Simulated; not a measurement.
# ZnIF (1T monolayer (Janus)): converging the G0W0 gap, part 2 of 2

How do accuracy and time trade against each other in G0W0 on ZnIF (1T monolayer (Janus))?

G0W0 on PBE, plane waves, PAW. Known limits of the many-body steps: not at the basis limit; coarse mesh for a sheet; d shell near the gap, gap tends to lie low; no spin-orbit coupling.

So far. Step 5 (840 empty bands, screening to 105 eV): Against the run with 6×6×1 mesh, 457 empty bands, screening to 70 eV, the gap moves by +0.06 eV.

## (6) Changing the k mesh: 3×3×1 mesh, 212 empty bands, screening to 42 eV

Only the mesh changes. It samples the long-range screening, which converges on its own terms. Bands and cutoff differ from the step before, so it is read against an earlier run that matches them.

input.yaml

```yaml
crystal:
  lattice:
    - [3.7535973276, 0.0, 0.0]
    - [-1.8767986638, 3.2507106413, 0.0]
    - [0.0, 0.0, 28.2]
  atoms:
    - { symbol: Zn, position: [0.0, 0.0, 0.5154609544] }
    - { symbol: F, position: [0.3333333333, 0.6666666667, 0.5444144043] }
    - { symbol: I, position: [0.6666666667, 0.3333333333, 0.4555855957] }
  periodic: [true, true, false]
kpoints:
  mp_grid: { grid: [3, 3, 1] }
hamiltonian:
  xc: pbe
scf:
  occupations: { method: fixed }
gw:
  n_empty_bands: 212
  ecut_chi: 42.0
  qp_bands: [v2, c2]
  qp_kpoints: band_edges
  screening: { model: contour_deformation }
```

Started as:

```bash
$ dft run input.yaml --threads 4 --pin off --max-ram 13824MiB --backend cpu --events-out ev --progress --plain --runs-dir out
```

Numbers of over 12 decimals in the logs are rounded to 6 here.

What it wrote:

```text
[...]
Crystal: 3 atoms, lattice volume = 344.092 Å³
Basis set: ecut = 420 eV, 6779 PW (Γ)
Bands: 22, of which v1, the nominal top of the filled ones, is band 18 counted from 1 (17 counted from 0)
Symmetry: 6 space group operations
[...]
k-points: 3 of 9 (time reversal used)
[...]
0    19     -4.0321    -7.3169    -3.2615   -11.3626  0.7544    -3.1871    -3.2479  root
     0    20     -0.8171    -2.7261    -2.0427    -5.1404  0.8191    -0.4382    -0.4456  root
     1    17     -7.5234   -21.1875     3.2531   -17.1324  0.6857    -8.3716    -8.3254  root
     1    18     -6.1721   -19.9936     2.6229   -16.7262  0.7131    -6.8562    -6.8166  root
     1    19     -3.1408   -10.2148    -3.4522   -14.6441  0.7333    -2.0355    -2.1638  root ?
     1    20     -0.8519    -5.4252    -3.3634    -9.4337  0.7525    -0.1716    -0.2068  root
[key lines of the parts left out:]
SCF converged after 7 iterations
Free energy (F): -11640.617111 eV
Fermi energy:    -5.402267 eV
```

Wall time 17 s (4 threads of Arm Neoverse V1, shared host); peak memory 1.5 GiB.

This step gave:

| Property | Result |
| --- | --- |
| bands summed | 230 |
| plane waves in the screening matrix | 179 |
| G0W0 gap on the mesh | 2.695 eV |
| k of the valence top | 0, 0, 0 |
| k of the conduction bottom | 0, 0, 0 |
| starting gap on the mesh | 1.370 eV |
| least direct G0W0 gap on the computed points | 2.695 eV |

Against the run with 6×6×1 mesh, 212 empty bands, screening to 42 eV, the gap moves by −0.53 eV, while the start moved by −0.04 eV.

## (7) Changing the k mesh: 9×9×1 mesh, 212 empty bands, screening to 42 eV

Changes to input.yaml since step 6:

```diff
@@ -11,3 +11,3 @@
 kpoints:
-  mp_grid: { grid: [3, 3, 1] }
+  mp_grid: { grid: [9, 9, 1] }
 hamiltonian:
```

What it wrote:

```text
[...]
Crystal: 3 atoms, lattice volume = 344.092 Å³
Basis set: ecut = 420 eV, 6779 PW (Γ)
Bands: 22, of which v1, the nominal top of the filled ones, is band 18 counted from 1 (17 counted from 0)
Symmetry: 6 space group operations
[...]
k-points: 12 of 81 (time reversal used)
[...]
9    19     -2.9054   -10.5706    -3.0421   -15.0919  0.7805    -1.4063    -1.4263  root ?
[...]
11    17     -7.9920   -23.4280     3.9614   -18.2465  0.7050    -9.2816    -9.2121  root
    11    18     -6.9649   -21.6725     2.6297   -17.9599  0.7619    -8.1004    -8.0479  root
    11    19     -2.8367   -10.8705    -3.0520   -15.4343  0.7771    -1.3056    -1.3249  root
    11    20      0.0975    -6.4097    -3.2860   -10.7376  0.7917     1.1609     1.1392  root
[key lines of the parts left out:]
SCF converged after 8 iterations
Free energy (F): -11640.795452 eV
Fermi energy:    -5.468947 eV
```

Elapsed: 3.6 min, on 4 threads; peak memory 2 GiB.

This step gave:

```
bands summed                                 : 230
plane waves in the screening matrix          : 179
G0W0 gap on the mesh                         : 3.306 eV
k of the valence top                         : 0, 0, 0
k of the conduction bottom                   : 0, 0, 0
starting gap on the mesh                     : 1.417 eV
least direct G0W0 gap on the computed points : 3.306 eV
```

Against the run with 3×3×1 mesh, 212 empty bands, screening to 42 eV, the gap moves by +0.61 eV, while the start moved by +0.05 eV.

## (8) Convergence and cost

Times are wall times on 4 threads of Arm Neoverse V1, shared host, good to a factor of about two.

```csv
mesh,files,frequency,bands summed,cutoff (eV),start (eV),G0W0 (eV),time,host memory (GiB)
6×6×1,default PAW,contour deformation,93,21,1.414,3.183,20 s,0.93
6×6×1,default PAW,contour deformation,230,42,1.414,3.228,63 s,2.0
6×6×1,default PAW,contour deformation,475,70,1.414,3.324,5 min,4.7
6×6×1,default PAW,contour deformation,858,105,1.414,3.383,20 min,9.8
3×3×1,default PAW,contour deformation,230,42,1.370,2.695,17 s,1.5
9×9×1,default PAW,contour deformation,230,42,1.417,3.306,3.6 min,2.0
```

How the two edges are built up, in eV (the quasiparticle level is the starting level plus Σx plus Σc less Vxc):

```csv
run,edge,start,Σx,Σc,Vxc,Z,QP
93 bands,valence top,-5.46,-19.21,2.07,-16.65,0.78,-5.95
93 bands,conduction bottom,-4.05,-7.34,-2.76,-11.38,0.81,-2.77
230 bands,valence top,-5.46,-19.21,1.84,-16.65,0.77,-6.19
230 bands,conduction bottom,-4.05,-7.34,-2.94,-11.38,0.80,-2.96
475 bands,valence top,-5.46,-19.21,1.59,-16.66,0.77,-6.44
475 bands,conduction bottom,-4.05,-7.34,-3.10,-11.38,0.80,-3.11
858 bands,valence top,-5.46,-19.21,1.41,-16.65,0.77,-6.61
858 bands,conduction bottom,-4.05,-7.34,-3.21,-11.38,0.80,-3.23
```

## (9) Results

| Property | Result |
| --- | --- |
| 93 bands, 21 eV | 3.183 eV |
| 230 bands, 42 eV | 3.228 eV |
| 475 bands, 70 eV | 3.324 eV |
| 858 bands, 105 eV | 3.383 eV |
| mesh and start | 6×6×1, PBE |

In words: From 93 to 858 bands the gap moves by +0.20 eV while the time grows 61-fold. Σc changes by −0.66 eV at the valence top and −0.46 eV at the conduction bottom, so the levels themselves move more than the gap between them. On the 3×3×1 mesh in place of 6×6×1 the gap differs by −0.53 eV, of which −0.04 eV is already in the start. On the 9×9×1 mesh in place of 6×6×1 the gap differs by +0.08 eV, of which +0.003 eV is already in the start. The mesh in the plane is coarse for a sheet; gap and any exciton binding can still move on denser ones. A d shell, filled or nearly so, lies near the gap. One-shot GW converges very slowly in bands there, not always from below, and on a semilocal start the gap tends to come out low; starts rich in exact exchange can overshoot instead. The many-body steps are scalar-relativistic: spin-orbit coupling is not in them. The program marks a band-edge row as in doubt, so the gap is less sure than its digits.

[Paths, hosts, dates, memory and timing lines, banners, echoed tables and standing remarks are left out of the program output.]

[Logs are printed without paths, hosts, clocks, repeated set-up lines and the standing remarks that a program may print on its own settings, such as how far it seeks lower states.]

[Runs of the session that timed out or met a known fault of the program may be left out.]

[Cells called generated may have been cut or substituted from an entry of the Crystallography Open Database or the Materials Project.]

[Hosts, paths, dates, database ids (printed as entryN), source tags and the programs' standing remarks are cut or masked in the printed files.]
